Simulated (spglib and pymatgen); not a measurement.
The cell below is in an arbitrary setting: basis, origin, orientation and order of atoms are not standard.

```yaml
crystal:
  lattice:
    - [4.43430, 0.00000, 11.55324]
    - [4.43430, 0.00000, 0.00000]
    - [2.21715, 8.19119, -11.55324]
  atoms:
    - { symbol: Cd, position: [0.13177, 0.85529, 0.73017] }
    - { symbol: Cd, position: [0.48517, 0.57519, 0.58357] }
    - { symbol: Cs, position: [0.56859, 0.70006, 0.16699] }
    - { symbol: Cs, position: [0.04835, 0.73042, 0.14675] }
    - { symbol: Pr, position: [0.80847, 0.71524, 0.65687] }
    - { symbol: Pr, position: [0.30847, 0.21524, 0.65687] }
    - { symbol: Se, position: [0.10161, 0.80263, 0.89581] }
    - { symbol: Se, position: [0.12373, 0.01945, 0.41793] }
    - { symbol: Se, position: [0.68223, 0.77960, 0.78063] }
    - { symbol: Se, position: [0.51533, 0.62785, 0.41793] }
    - { symbol: Se, position: [0.49321, 0.41103, 0.89581] }
    - { symbol: Se, position: [0.93471, 0.65088, 0.53311] }
```

Q: Find the space group, the conventional cell and the occupied Wyckoff positions.

A: Orthorhombic, point group mmm, Pearson symbol oS24; the primitive cell holds 12 atoms. Sites, in one of the equivalent choices of origin:

Space group Cmcm (No. 63); a = 4.434 Å, b = 16.382 Å, c = 11.553 Å, α = 90.00°, β = 90.00°, γ = 90.00°

```json
[
 {"atom": "Cs", "site": "4c", "symmetry": "m2m", "x": "0.0000", "y": "0.7449", "z": "0.2500"},
 {"atom": "Pr", "site": "4a", "symmetry": "2/m..", "x": "0.0000", "y": "0.0000", "z": "0.0000"},
 {"atom": "Cd", "site": "4c", "symmetry": "m2m", "x": "0.0000", "y": "0.4634", "z": "0.2500"},
 {"atom": "Se", "site": "8f", "symmetry": "m..", "x": "0.0000", "y": "0.3805", "z": "0.0542"},
 {"atom": "Se", "site": "4c", "symmetry": "m2m", "x": "0.0000", "y": "0.0619", "z": "0.2500"}
]
```

Structure: Materials Project mp-11118, relaxed with DFT. By spglib and pymatgen, symprec 0.01 Å.
